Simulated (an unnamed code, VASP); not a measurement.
# SiC (Moissanite 3C) in two plane-wave programs

One calculation is typed for both programs; each brings its own data sets and cutoff. How far apart do they land?

Method: plane waves, with VASP 6.6.1 beside it; zone-centre phonons at PBEsol, in the unnamed code.

### Step 1. The starting structure

It takes space group F-43m (No. 216, cubic). Conventional cell: a = 4.359 Å, b = 4.359 Å, c = 4.359 Å, α = 90.00°, β = 90.00°, γ = 90.00°. Si has 4 C at 1.89 Å nearest. Nearest to C lie 4 Si at 1.89 Å. Farther neighbours are not listed.

Structure file:

```xyz
2
Lattice="0.0000 2.1795 2.1795 2.1795 0.0000 2.1795 2.1795 2.1795 0.0000" Properties=species:S:1:pos:R:3 pbc="T T T"
Si    0.0000    0.0000    0.0000
C     3.2693    3.2693    3.2693
```

### Step 2. VASP: zone-centre phonons, PBEsol

Second derivatives magnify differences that forces hide, and they need a tight electronic threshold.

Lines of VASP's logs that name or quote its potential files are left out.

File INCAR:

```
SYSTEM = SiC
PREC = Accurate
ENCUT = 520
EDIFF = 1E-08
NELM = 100
ISMEAR = 0
SIGMA = 0.03
LREAL = .FALSE.
ALGO = Normal
GGA = PS
NBANDS = 10
LORBIT = 11
LWAVE = .FALSE.
LCHARG = .FALSE.
KPAR = 2
IBRION = 8
LEPSILON = .TRUE.
ISIF = 2
```

File POSCAR:

```
SiC
1.0
    0.0000000000      2.1795354602      2.1795354602
    2.1795354602      0.0000000000      2.1795354602
    2.1795354602      2.1795354602      0.0000000000
Si C
1 1
Direct
    0.0000000000      0.0000000000      0.0000000000
    0.7500000000      0.7500000000      0.7500000000
```

File KPOINTS:

```
Automatic mesh
0
Gamma
12 12 12
0 0 0
```

PAW data sets: Si and C (PBE family, release 64).

Started as:

```console
> mpirun -np 2 vasp_std
```

Numbers of over 12 decimals in the logs are rounded to 6 here.

The log of the run:

```text
[banner, memory and clock lines left out]
running    2 mpi-ranks, on    1 nodes
 distrk:  each k-point on    1 cores,    2 groups
 distr:  one band on    1 cores,    1 groups

 POSCAR found type information on POSCAR SiC
 POSCAR found :  2 types and       2 ions
|                                                                             |
|               ----> ADVICE to this user running VASP <----                  |
|                                                                             |
|     You enforced a specific xc type in the INCAR file but a different       |
|     [... a line on the potential file left out ...]
|     I HOPE YOU KNOW WHAT YOU ARE DOING!                                     |
|                                                                             |

 LDA part: xc-table for (Slater+PW92), standard interpolation
 POSCAR, INCAR and KPOINTS ok, starting setup
 FFT: planning ... GRIDC
 FFT: planning ... GRID_SOFT
 FFT: planning ... GRID
 WAVECAR not read
 entering main loop
       N       E                     dE             d eps       ncg     rms          rms(c)
DAV:   1     0.408643376712E+01    0.40864E+01   -0.39936E+03  1480   0.673E+02
DAV:   2    -0.170344941251E+02   -0.21121E+02   -0.19919E+02  1942   0.113E+02
DAV:   3    -0.177074199655E+02   -0.67293E+00   -0.67160E+00  1696   0.178E+01
DAV:   4    -0.177103670228E+02   -0.29471E-02   -0.29468E-02  1650   0.144E+00
DAV:   5    -0.177103805540E+02   -0.13531E-04   -0.13531E-04  1684   0.913E-02    0.873E+00
DAV:   6    -0.159952457395E+02    0.17151E+01   -0.62756E+00  1502   0.120E+01    0.391E+00
DAV:   7    -0.159296245579E+02    0.65621E-01   -0.36094E-01  1698   0.367E+00    0.176E+00
DAV:   8    -0.159152675334E+02    0.14357E-01   -0.21218E-02  1512   0.995E-01    0.159E-01
DAV:   9    -0.159150965176E+02    0.17102E-03   -0.15326E-03  1764   0.221E-01    0.110E-01
DAV:  10    -0.159151405515E+02   -0.44034E-04   -0.10876E-04  1560   0.715E-02    0.232E-02
DAV:  11    -0.159151407628E+02   -0.21133E-06   -0.11321E-05  1620   0.199E-02    0.492E-03
DAV:  12    -0.159151409980E+02   -0.23511E-06   -0.53615E-07  1556   0.495E-03    0.536E-04
DAV:  13    -0.159151410285E+02   -0.30538E-07   -0.15852E-08  1490   0.935E-04    0.787E-04
DAV:  14    -0.159151410309E+02   -0.23897E-08   -0.25471E-09   754   0.331E-04
   1 F= -.15915141E+02 E0= -.15915141E+02  d E =-.588174E-11
 Linear response reoptimize wavefunctions to high precision
DAV:   1    -0.159151410316E+02   -0.74169E-09   -0.26677E-10   884   0.125E-04
DAV:   2    -0.159151410316E+02    0.15348E-10   -0.22905E-11   742   0.385E-05
 Linear response G [H, r] |phi>, progress :
  Direction:   1
       N       E                     dE             d eps       ncg     rms
RMM:   1    -0.412289057176E+02   -0.41229E+02   -0.47068E+01  3678   0.436E+01
RMM:   2    -0.325220011463E+02    0.87069E+01   -0.24449E+00  2313   0.112E+01
RMM:   3    -0.325172918067E+02    0.47093E-02   -0.37759E-02  2388   0.104E+00
RMM:   4    -0.325158050324E+02    0.14868E-02   -0.20375E-03  2520   0.119E-01
RMM:   5    -0.325156467038E+02    0.15833E-03   -0.18035E-04  2482   0.152E-02
RMM:   6    -0.325156305923E+02    0.16112E-04   -0.13875E-05  2611   0.208E-03
RMM:   7    -0.325156290810E+02    0.15112E-05    0.11484E-06  2416   0.325E-04
RMM:   8    -0.325156291288E+02   -0.47728E-07    0.20560E-06  2078   0.810E-05
RMM:   9    -0.325156291186E+02    0.10145E-07    0.10102E-05  1787   0.553E-05
RMM:  10    -0.325156291623E+02   -0.43684E-07    0.94522E-06  1588   0.548E-05
RMM:  11    -0.325156291673E+02   -0.49842E-08    0.98199E-06  1336   0.553E-05
RMM:  12    -0.325156291779E+02   -0.10662E-07    0.11645E-05   981   0.551E-05
 Linear response G [H, r] |phi>, progress :
  Direction:   2
       N       E                     dE             d eps       ncg     rms
RMM:   1    -0.385057639463E+02   -0.38506E+02   -0.53260E+01  3692   0.412E+01
RMM:   2    -0.325935132999E+02    0.59123E+01   -0.16997E+00  2290   0.957E+00
RMM:   3    -0.325908181245E+02    0.26952E-02   -0.26735E-02  2374   0.859E-01
RMM:   4    -0.325896128147E+02    0.12053E-02   -0.18869E-03  2493   0.962E-02
RMM:   5    -0.325894582880E+02    0.15453E-03   -0.17575E-04  2476   0.122E-02
RMM:   6    -0.325894425397E+02    0.15748E-04   -0.14832E-05  2605   0.167E-03
RMM:   7    -0.325894410914E+02    0.14483E-05   -0.92370E-07  2391   0.263E-04
RMM:   8    -0.325894408535E+02    0.23792E-06    0.32246E-06  2034   0.681E-05
RMM:   9    -0.325894408766E+02   -0.23122E-07    0.56338E-06  1778   0.495E-05
RMM:  10    -0.325894408388E+02    0.37857E-07    0.36744E-06  1633   0.492E-05
RMM:  11    -0.325894408392E+02   -0.46980E-09    0.43546E-06  1312   0.496E-05
RMM:  12    -0.325894408274E+02    0.11841E-07    0.39710E-06   970   0.496E-05
 Linear response G [H, r] |phi>, progress :
  Direction:   3
       N       E                     dE             d eps       ncg     rms
RMM:   1    -0.257442815029E+02   -0.25744E+02    0.87521E+01  3511   0.424E+01
RMM:   2    -0.223005895678E+02    0.34437E+01   -0.21412E+00  2282   0.104E+01
RMM:   3    -0.222957794810E+02    0.48101E-02   -0.26715E-02  2335   0.102E+00
RMM:   4    -0.222953364280E+02    0.44305E-03   -0.33248E-04  2487   0.119E-01
RMM:   5    -0.222953334483E+02    0.29797E-05   -0.10819E-05  2446   0.160E-02
[...]
RMM:   3    -0.194812793460E+00   -0.92246E-05   -0.75642E-06  2319   0.187E-02
RMM:   4    -0.194812868912E+00   -0.75452E-07   -0.50394E-08  2379   0.190E-03
RMM:   5    -0.194812870947E+00   -0.20352E-08    0.10144E-09  2168   0.196E-04
 change of polarisation eV/A/(eV/A) component  3 :     0.083    -0.070     0.390
 dielectric tensor                  component  3 :     0.721    -0.615     4.405
 Linear response to external field, progress :
  Direction:   1
       N       E                     dE             d eps       ncg     rms          rms(c)
RMM:   1    -0.356244666629E+00   -0.35624E+00   -0.14313E+00 12835   0.254E+00
RMM:   2    -0.364673351055E+00   -0.84287E-02   -0.25096E-03  8948   0.353E-01    0.869E-01
RMM:   3    -0.355654574896E+00    0.90188E-02   -0.50586E-03  8984   0.427E-01    0.506E-01
RMM:   4    -0.366641040544E+00   -0.10986E-01   -0.61702E-03  9000   0.478E-01    0.789E-02
RMM:   5    -0.369214393066E+00   -0.25734E-02   -0.13593E-04  9060   0.859E-02    0.110E-02
RMM:   6    -0.369328307677E+00   -0.11391E-03   -0.13137E-06  9442   0.906E-03    0.524E-03
RMM:   7    -0.369400792075E+00   -0.72484E-04   -0.18732E-07  9250   0.373E-03    0.349E-04
RMM:   8    -0.369404190149E+00   -0.33981E-05   -0.40046E-09  9940   0.435E-04    0.137E-04
RMM:   9    -0.369403434440E+00    0.75571E-06   -0.80125E-10  8578   0.190E-04    0.253E-05
RMM:  10    -0.369403707018E+00   -0.27258E-06   -0.37880E-11  5515   0.297E-05    0.703E-06
 change of polarisation eV/A/(eV/A) component  1 :     0.694     0.180     0.107
 dielectric tensor                  component  1 :     7.067     1.569     0.932
 Linear response to external field, progress :
  Direction:   2
       N       E                     dE             d eps       ncg     rms          rms(c)
RMM:   1    -0.356244586668E+00   -0.35624E+00   -0.14313E+00 12834   0.254E+00
RMM:   2    -0.364673351280E+00   -0.84288E-02   -0.25096E-03  8949   0.353E-01    0.869E-01
RMM:   3    -0.355654797286E+00    0.90186E-02   -0.50589E-03  8987   0.427E-01    0.506E-01
RMM:   4    -0.366641139569E+00   -0.10986E-01   -0.61694E-03  9005   0.478E-01    0.789E-02
RMM:   5    -0.369214498916E+00   -0.25734E-02   -0.13592E-04  9062   0.859E-02    0.110E-02
RMM:   6    -0.369328378779E+00   -0.11388E-03   -0.13220E-06  9443   0.906E-03    0.524E-03
RMM:   7    -0.369400870776E+00   -0.72492E-04   -0.18745E-07  9239   0.373E-03    0.348E-04
RMM:   8    -0.369404285909E+00   -0.34151E-05   -0.37401E-09  9952   0.434E-04    0.137E-04
RMM:   9    -0.369403529486E+00    0.75642E-06   -0.44454E-10  8565   0.190E-04    0.273E-05
RMM:  10    -0.369403771686E+00   -0.24220E-06    0.25254E-10  5483   0.288E-05    0.915E-06
 change of polarisation eV/A/(eV/A) component  2 :     0.131     0.694     0.135
 dielectric tensor                  component  2 :     1.141     7.067     1.182
 Linear response to external field, progress :
  Direction:   3
       N       E                     dE             d eps       ncg     rms          rms(c)
RMM:   1    -0.356244585338E+00   -0.35624E+00   -0.14313E+00 12833   0.254E+00
RMM:   2    -0.364673348565E+00   -0.84288E-02   -0.25097E-03  8948   0.353E-01    0.869E-01
RMM:   3    -0.355654772254E+00    0.90186E-02   -0.50582E-03  8984   0.427E-01    0.506E-01
RMM:   4    -0.366641232641E+00   -0.10986E-01   -0.61701E-03  9002   0.478E-01    0.789E-02
RMM:   5    -0.369214435713E+00   -0.25732E-02   -0.13592E-04  9060   0.859E-02    0.110E-02
RMM:   6    -0.369328406708E+00   -0.11397E-03   -0.13200E-06  9445   0.906E-03    0.524E-03
RMM:   7    -0.369400869523E+00   -0.72463E-04   -0.18706E-07  9235   0.373E-03    0.348E-04
RMM:   8    -0.369404284822E+00   -0.34153E-05   -0.36928E-09  9947   0.434E-04    0.137E-04
RMM:   9    -0.369403528956E+00    0.75587E-06   -0.69695E-10  8570   0.190E-04    0.274E-05
RMM:  10    -0.369403771089E+00   -0.24213E-06   -0.12851E-10  5489   0.288E-05    0.918E-06
 change of polarisation eV/A/(eV/A) component  3 :     0.110     0.176     0.694
 dielectric tensor                  component  3 :     0.958     1.542     7.067
 Linear response DOF=           2
 Linear response progress:
  Degree of freedom:   1/  2
       N       E                     dE             d eps       ncg     rms          rms(c)
RMM:   1    -0.158581420805E-01   -0.15858E-01   -0.63054E-03 13329   0.848E-01
RMM:   2    -0.138723591131E-01    0.19858E-02   -0.46485E-04  8617   0.188E-01    0.125E-01
RMM:   3    -0.137860457217E-01    0.86313E-04   -0.12066E-04  8779   0.459E-02    0.718E-02
RMM:   4    -0.138317342595E-01   -0.45689E-04   -0.12584E-04  8809   0.468E-02    0.858E-03
RMM:   5    -0.138094254780E-01    0.22309E-04   -0.49227E-06  8995   0.846E-03    0.142E-03
RMM:   6    -0.138062325063E-01    0.31930E-05   -0.12446E-06  9143   0.921E-04    0.640E-04
RMM:   7    -0.138046995673E-01    0.15329E-05   -0.64116E-07  9182   0.288E-04    0.815E-05
RMM:   8    -0.138047080589E-01   -0.84916E-08   -0.13341E-08  9556   0.499E-05    0.165E-05
 first order change of Fermi-energy   0.28432E-04
 force on displaced ion       1 direction 1 : -19.161   0.000   0.000
 Born effective charge ion    1 direction 1 :   2.703   0.000   0.000
 Linear response progress:
  Degree of freedom:   2/  2
       N       E                     dE             d eps       ncg     rms          rms(c)
RMM:   1    -0.125620769859E+00   -0.12562E+00    0.63827E-02 12356   0.204E+00
RMM:   2    -0.123310639331E+00    0.23101E-02   -0.24013E-03  8565   0.389E-01    0.194E-01
RMM:   3    -0.123431016034E+00   -0.12038E-03   -0.69315E-04  8386   0.162E-01    0.968E-02
RMM:   4    -0.124456268048E+00   -0.10253E-02   -0.53456E-04  8406   0.137E-01    0.188E-02
RMM:   5    -0.124436305625E+00    0.19962E-04   -0.10054E-05  8985   0.216E-02    0.180E-03
RMM:   6    -0.124442605087E+00   -0.62995E-05   -0.18257E-07  9252   0.225E-03    0.933E-04
RMM:   7    -0.124438125571E+00    0.44795E-05   -0.14358E-07  9213   0.585E-04    0.717E-05
RMM:   8    -0.124438732955E+00   -0.60738E-06    0.25802E-09  9438   0.901E-05    0.282E-05
RMM:   9    -0.124438673208E+00    0.59747E-07    0.11847E-08  9630   0.326E-05    0.308E-06
RMM:  10    -0.124438678524E+00   -0.53166E-08    0.40892E-09  9280   0.518E-06    0.201E-06
 first order change of Fermi-energy   0.10321E-03
 force on displaced ion       2 direction 1 : -19.160   0.000   0.000
 Born effective charge ion    2 direction 1 :  -2.704   0.000   0.000
 Born effective charges drift removed
 Linear response finished
```

Parts of OUTCAR (step 2):

```text
ion  position               nearest neighbor table
   1  0.000  0.000  0.000-   2 1.89   2 1.89   2 1.89   2 1.89
   2  0.750  0.750  0.750-   1 1.89   1 1.89   1 1.89   1 1.89

  LATTYP: Found a face centered cubic cell.
 ALAT       =     4.3590709204

 Subroutine GETGRP returns: Found 24 space group operations
 (whereof 24 operations were pure point group operations)

The static configuration has the point symmetry T_d .

 Found     72 irreducible k-points:

   k-points           NKPTS =     72   k-points in BZ     NKDIM =     72   number of bands    NBANDS=     10

   dimension x,y,z NGX =    24 NGY =   24 NGZ =   24
   dimension x,y,z NGXF=    48 NGYF=   48 NGZF=   48

   ENCUT  =  520.0 eV  38.22 Ry    6.18 a.u.   5.73  5.73  5.73*2*pi/ulx,y,z

   NELECT =       8.0000    total number of electrons

 k-points in reciprocal lattice and weights: Automatic mesh
   0.00000000  0.00000000  0.00000000       0.001
   0.08333333  0.00000000  0.00000000       0.005
   0.16666667  0.00000000  0.00000000       0.005
   0.25000000  0.00000000  0.00000000       0.005
   0.33333333  0.00000000  0.00000000       0.005
   0.41666667  0.00000000  0.00000000       0.005
   0.50000000  0.00000000  0.00000000       0.002
   0.08333333  0.08333333  0.00000000       0.003
   0.16666667  0.08333333  0.00000000       0.014
[...]
-0.33333333  0.50000000  0.16666667       0.007
  -0.25000000  0.50000000  0.25000000       0.003

 average (electrostatic) potential at core
       1 -80.1256       2 -44.9656

  Total        0.0009233      0.0009233      0.0009233     -0.0000000      0.0000000     -0.0000000
  in kB        0.0714345      0.0714345      0.0714345     -0.0000000      0.0000000     -0.0000000
  external PRESSURE =       0.0714345 kB  Pullay stress =       0.0000000 kB

  energy-cutoff  :      520.00
  volume of cell :       20.71
      direct lattice vectors                 reciprocal lattice vectors
     0.000000000  2.179535460  2.179535460    -0.229406683  0.229406683  0.229406683
     2.179535460  0.000000000  2.179535460     0.229406683 -0.229406683  0.229406683
     2.179535460  2.179535460  0.000000000     0.229406683  0.229406683 -0.229406683

 POSITION                                       TOTAL-FORCE (eV/Angst)
 -----------------------------------------------------------------------------------
      0.00000      0.00000      0.00000        -0.000000      0.000000     -0.000000
      3.26930      3.26930      3.26930         0.000000     -0.000000      0.000000
 -----------------------------------------------------------------------------------
    total drift:                               -0.000000     -0.000000     -0.000000

 MACROSCOPIC STATIC DIELECTRIC TENSOR (including local field effects in DFT)
 ------------------------------------------------------
           7.067042     0.000000     0.000000
          -0.000000     7.067042     0.000000
           0.000000    -0.000000     7.067042
 ------------------------------------------------------

 PIEZOELECTRIC TENSOR (including local field effects)  for field in x, y, z        (C/m^2)
          XX          YY          ZZ          XY          YZ          ZX
  --------------------------------------------------------------------------------
  x    -0.00000    -0.00000    -0.00000     0.00000     0.99133     0.00000
  y     0.00000     0.00000    -0.00000     0.00000     0.00000     0.99133
  z    -0.00000     0.00000     0.00000     0.99133     0.00000     0.00000

 BORN EFFECTIVE CHARGES (including local field effects) (in |e|, cummulative output)
 ---------------------------------------------------------------------------------
 ion    1
    1     2.70402     0.00000     0.00000
    2     0.00000     2.70402     0.00000
    3    -0.00000    -0.00000     2.70402
 ion    2
    1    -2.70402     0.00000     0.00000
    2     0.00000    -2.70402    -0.00000
    3     0.00000     0.00000    -2.70402

 Eigenvectors and eigenvalues of the dynamical matrix
 ----------------------------------------------------

   1 f  =   23.592349 THz   148.235101 2PiTHz  786.956058 cm-1    97.570072 meV
             X         Y         Z           dx          dy          dz
      0.000000  0.000000  0.000000     0.000000    0.547328    0.000000
      3.269303  3.269303  3.269303     0.000000   -0.836918    0.000000

   2 f  =   23.592349 THz   148.235101 2PiTHz  786.956058 cm-1    97.570072 meV
             X         Y         Z           dx          dy          dz
      0.000000  0.000000  0.000000    -0.547328    0.000000    0.000000
      3.269303  3.269303  3.269303     0.836918    0.000000    0.000000

   3 f  =   23.592349 THz   148.235101 2PiTHz  786.956058 cm-1    97.570072 meV
             X         Y         Z           dx          dy          dz
      0.000000  0.000000  0.000000     0.000000    0.000000   -0.547328
      3.269303  3.269303  3.269303     0.000000    0.000000    0.836918

   4 f/i=    0.000294 THz     0.001849 2PiTHz    0.009815 cm-1     0.001217 meV
             X         Y         Z           dx          dy          dz
      0.000000  0.000000  0.000000     0.836918    0.000000    0.000000
      3.269303  3.269303  3.269303     0.547328    0.000000    0.000000

   5 f/i=    0.000294 THz     0.001849 2PiTHz    0.009815 cm-1     0.001217 meV
             X         Y         Z           dx          dy          dz
      0.000000  0.000000  0.000000     0.000000   -0.836918    0.000000
      3.269303  3.269303  3.269303     0.000000   -0.547328    0.000000

   6 f/i=    0.000294 THz     0.001849 2PiTHz    0.009815 cm-1     0.001217 meV
             X         Y         Z           dx          dy          dz
      0.000000  0.000000  0.000000     0.000000    0.000000    0.836918
      3.269303  3.269303  3.269303     0.000000    0.000000    0.547328

 MACROSCOPIC STATIC DIELECTRIC TENSOR IONIC CONTRIBUTION
 ------------------------------------------------------
           3.334768     0.000000    -0.000000
           0.000000     3.334768     0.000000
          -0.000000     0.000000     3.334768
 ------------------------------------------------------

 ELASTIC MODULI CONTR FROM IONIC RELAXATION (kBar)
 Direction    XX          YY          ZZ          XY          YZ          ZX
 --------------------------------------------------------------------------------
 XX          -0.0000     -0.0000     -0.0000     -0.0000      0.0000     -0.0000
 YY          -0.0000     -0.0000     -0.0000     -0.0000     -0.0000      0.0000
 ZZ          -0.0000     -0.0000     -0.0000      0.0000     -0.0000     -0.0000
 XY          -0.0000     -0.0000      0.0000   -268.9711      0.0000      0.0000
 YZ           0.0000     -0.0000     -0.0000      0.0000   -268.9711      0.0000
 ZX          -0.0000      0.0000     -0.0000      0.0000      0.0000   -268.9711
 --------------------------------------------------------------------------------

 PIEZOELECTRIC TENSOR IONIC CONTR  for field in x, y, z        (C/m^2)
          XX          YY          ZZ          XY          YZ          ZX
  --------------------------------------------------------------------------------
  x     0.00000    -0.00000    -0.00000     0.00000    -0.89116     0.00000
  y    -0.00000    -0.00000    -0.00000    -0.00000     0.00000    -0.89116
  z    -0.00000    -0.00000     0.00000    -0.89116     0.00000     0.00000
```

(Continued in part 2 of 2.)

[Lines on the potential files, build, host, timing and source positions are cut from VASP's logs without a mark.]

[Logs are printed without paths, hosts, clocks, repeated set-up lines and the standing remarks that a program may print on its own settings, such as how far it seeks lower states.]

[Hosts, paths, dates, database ids (printed as entryN), source tags and the programs' standing remarks are cut or masked in the printed files.]
